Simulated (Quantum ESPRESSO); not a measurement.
Output of a Quantum ESPRESSO run (abridged):

```
     G-vector sticks info
     --------------------
     sticks:   dense  smooth     PW     G-vecs:    dense   smooth      PW
     Sum        2093    2093    593                47117    47117    7291

     bravais-lattice index     =            6
     lattice parameter (alat)  =       8.1210  a.u.
     unit-cell volume          =     348.9593 (a.u.)^3
     number of atoms/cell      =            6
     number of atomic types    =            2
     number of electrons       =        54.00
     number of Kohn-Sham states=           32
     kinetic-energy cutoff     =     100.0000  Ry
     charge density cutoff     =     400.0000  Ry
     scf convergence threshold =      1.0E-09
     mixing beta               =       0.3000
     number of iterations used =            8  plain     mixing
     Exchange-correlation= PBE
                           (   1   4   3   4   0   0   0)

     crystal axes: (cart. coord. in units of alat)
               a(1) = (   1.000000   0.000000   0.000000 )
               a(2) = (   0.000000   1.000000   0.000000 )
               a(3) = (   0.000000   0.000000   0.651547 )

     reciprocal axes: (cart. coord. in units 2 pi/alat)
               b(1) = (  1.000000  0.000000  0.000000 )
               b(2) = (  0.000000  1.000000  0.000000 )
               b(3) = (  0.000000  0.000000  1.534809 )

     ./Mn.upf
     Pseudo is Norm-conserving + core correction, Zval = 15.0
     Using radial grid of 1464 points,  6 beta functions with:

     ./O.upf
     Pseudo is Norm-conserving + core correction, Zval =  6.0
     Using radial grid of  936 points,  5 beta functions with:

     atomic species   valence    mass     pseudopotential
     Mn               15.00    54.93800     Mn( 1.00)
     O                 6.00    15.99900     O ( 1.00)

     Starting magnetic structure
     atomic species   magnetization
     Mn              0.267
     O               0.000

     16 Sym. Ops., with inversion, found ( 8 have fractional translation)

   Cartesian axes

     site n.     atom                  positions (alat units)
         1        Mn     tau(   1) = (   0.0000000   0.0000000   0.0000000  )
         2        Mn     tau(   2) = (   0.5000000   0.5000000   0.3257734  )
         3        O      tau(   3) = (   0.3049200   0.3049200   0.0000000  )
         4        O      tau(   4) = (   0.6950800   0.6950800   0.0000000  )
         5        O      tau(   5) = (   0.1950800   0.8049200   0.3257734  )
         6        O      tau(   6) = (   0.8049200   0.1950800   0.3257734  )

     number of k points=    30  Marzari-Vanderbilt smearing, width (Ry)=  0.0037
                       cart. coord. in units 2pi/alat
        k(    1) = (   0.0000000   0.0000000   0.0000000), wk =   0.0050000
        k(    2) = (   0.0000000   0.0000000   0.1918511), wk =   0.0100000
        k(    3) = (   0.0000000   0.0000000   0.3837023), wk =   0.0100000
   [... 27 lines left out ...]

     Dense  grid:    47117 G-vectors     FFT dimensions: (  54,  54,  36)

     Initial potential from superposition of free atoms

     starting charge      53.9989, renormalised to      54.0000

     Self-consistent Calculation

     iteration #  1     ecut=   100.00 Ry     beta= 0.30
     Davidson diagonalization with overlap
     ethr =  1.00E-02,  avg # of iterations =  2.0

     total energy              =    -567.44041398 Ry
     estimated scf accuracy    <       2.45837807 Ry

     total magnetization       =     6.00 Bohr mag/cell
     absolute magnetization    =     6.27 Bohr mag/cell

     iteration #  2     ecut=   100.00 Ry     beta= 0.30
     Davidson diagonalization with overlap
     ethr =  4.55E-03,  avg # of iterations =  4.0

     total energy              =    -567.84416562 Ry
     estimated scf accuracy    <       0.78897225 Ry

     total magnetization       =     5.53 Bohr mag/cell
     absolute magnetization    =     5.88 Bohr mag/cell

     iteration #  3     ecut=   100.00 Ry     beta= 0.30
     Davidson diagonalization with overlap
     ethr =  1.46E-03,  avg # of iterations =  2.5

     total energy              =    -568.00686052 Ry
     estimated scf accuracy    <       0.11261113 Ry

     total magnetization       =     6.00 Bohr mag/cell
     absolute magnetization    =     6.39 Bohr mag/cell

   [... 10 blocks of this kind left out ...]

     iteration # 14     ecut=   100.00 Ry     beta= 0.30
     Davidson diagonalization with overlap
     ethr =  1.55E-11,  avg # of iterations =  3.5

     total energy              =    -568.04375183 Ry
     estimated scf accuracy    <          1.1E-09 Ry

     total magnetization       =     6.00 Bohr mag/cell
     absolute magnetization    =     6.12 Bohr mag/cell

     iteration # 15     ecut=   100.00 Ry     beta= 0.30
     Davidson diagonalization with overlap
     ethr =  2.11E-12,  avg # of iterations =  3.8

     Magnetic moment per site  (integrated on atomic sphere of radius R)
     atom   1 (R=0.176)  charge= 11.5260  magn=  2.3335
     atom   2 (R=0.176)  charge= 11.5260  magn=  2.3335
     atom   3 (R=0.176)  charge=  5.1663  magn=  0.1129
     atom   4 (R=0.176)  charge=  5.1663  magn=  0.1129
     atom   5 (R=0.176)  charge=  5.1663  magn=  0.1129
     atom   6 (R=0.176)  charge=  5.1663  magn=  0.1129

     End of self-consistent calculation

 ------ SPIN UP ------------

          k = 0.0000 0.0000 0.0000 (  5893 PWs)   bands (ev):

   -69.6298 -69.6255 -38.4953 -38.4842 -38.4401 -38.4401 -38.3583 -38.3583
    -8.3579  -6.3202  -5.7814  -5.7814   3.6105   4.2331   4.8532   5.8853
     5.8853   7.8047   7.8047   8.4412   9.3422   9.4991   9.6571   9.6571
     9.8466  10.4026  10.8654  10.8654  11.4812  12.2915  12.3914  15.3753

          k = 0.0000 0.0000 0.1919 (  5893 PWs)   bands (ev):

   -69.6277 -69.6238 -38.5169 -38.5067 -38.4361 -38.4361 -38.3572 -38.3572
    -8.1830  -6.2572  -5.8223  -5.8223   3.8418   4.4014   5.0471   5.7517
     5.7517   7.7458   8.0927   8.0927   8.7680   9.2315   9.2315   9.5352
     9.9707  10.5371  11.2322  11.2322  11.2492  12.2080  12.7030  15.0482

   [... 28 blocks of this kind left out ...]

 ------ SPIN DOWN ----------

          k = 0.0000 0.0000 0.0000 (  5893 PWs)   bands (ev):

   -66.8049 -66.8000 -35.5288 -35.5152 -35.4627 -35.4627 -35.3656 -35.3656
    -8.1097  -6.0470  -5.5354  -5.5354   4.1887   5.0963   5.8296   6.6623
     6.6623   8.1146   8.1146   8.5679  10.4773  11.1879  11.1879  11.8259
    12.4082  12.7752  12.9385  12.9385  13.1521  14.3997  15.3418  16.7523

          k = 0.0000 0.0000 0.1919 (  5893 PWs)   bands (ev):

   -66.8026 -66.7981 -35.5542 -35.5417 -35.4576 -35.4576 -35.3644 -35.3644
    -7.9337  -5.9852  -5.5736  -5.5736   4.4022   5.2375   6.0345   6.4744
     6.4744   8.0182   8.4717   8.4717   9.7036  10.6544  10.6544  11.7543
    12.8499  12.8794  13.0088  13.3428  13.3428  14.6756  15.2357  16.4799

   [... 28 blocks of this kind left out ...]

     the Fermi energy is    12.3851 ev

!    total energy              =    -568.04375183 Ry
     estimated scf accuracy    <          1.3E-10 Ry
     smearing contrib. (-TS)   =       0.00003177 Ry
     internal energy E=F+TS    =    -568.04378360 Ry

     The total energy is F=E-TS. E is the sum of the following terms:
     one-electron contribution =    -236.93093400 Ry
     hartree contribution      =     150.34548924 Ry
     xc contribution           =    -106.75046252 Ry
     ewald contribution        =    -374.70787632 Ry

     total magnetization       =     6.00 Bohr mag/cell
     absolute magnetization    =     6.12 Bohr mag/cell

     convergence has been achieved in  15 iterations

     Forces acting on atoms (cartesian axes, Ry/au):

     atom    1 type  1   force =     0.00000000    0.00000000   -0.00000000
     atom    2 type  1   force =     0.00000000    0.00000000    0.00000000
     atom    3 type  2   force =    -0.00909943   -0.00909943   -0.00000000
     atom    4 type  2   force =     0.00909943    0.00909943   -0.00000000
     atom    5 type  2   force =     0.00909943   -0.00909943    0.00000000
     atom    6 type  2   force =    -0.00909943    0.00909943    0.00000000

     Total force =     0.025737     Total SCF correction =     0.000007

          total   stress  (Ry/bohr**3)                   (kbar)     P=      273.73
   0.00177369   0.00000000   0.00000000          260.92        0.00        0.00
   0.00000000   0.00177369   0.00000000            0.00      260.92        0.00
   0.00000000   0.00000000   0.00203486            0.00        0.00      299.34

   JOB DONE.
```

Problem. Write an input that gives this output.

Solution. Other spellings and defaults could give the same log, and not every line can be read from it. The input that was run (DFT, PBE, plane waves, PseudoDojo standard norm-conserving (PBE) pseudopotentials):

```fortran
&control
   calculation = 'scf',
   outdir = './out',
   pseudo_dir = './',
   tprnfor = .true.,
   tstress = .true.,
/
&system
   ibrav = 6,
   celldm(1) = 8.12100353,
   celldm(3) = 0.6515468475,
   nat = 6,
   ntyp = 2,
   ecutwfc = 100,
   occupations = 'smearing',
   smearing = 'cold',
   degauss = 0.0036749,
   nspin = 2,
   starting_magnetization(1) = 0.267,
/
&electrons
   conv_thr = 1.0d-9,
   mixing_beta = 0.3,
/
ATOMIC_SPECIES
Mn    54.9380  Mn.upf
O     15.9990  O.upf
ATOMIC_POSITIONS crystal
Mn    0.00000000    0.00000000    0.00000000
Mn    0.50000000    0.50000000    0.50000000
O     0.30492000    0.30492000    0.00000000
O     0.69508000    0.69508000    0.00000000
O     0.19508000    0.80492000    0.50000000
O     0.80492000    0.19508000    0.50000000
K_POINTS automatic
5 5 8  0 0 0
```

The starting cell comes from a database of computed structures (which also holds hypothetical and non-ambient phases and stackings), without a prior relaxation at this level. Its lattice was rescaled by a random factor within 2.5 % of one. The magnetic order is the one reached from the typed start; others were not searched systematically. With a pressure of about 27 GPa the cell is away from its equilibrium volume at this level.
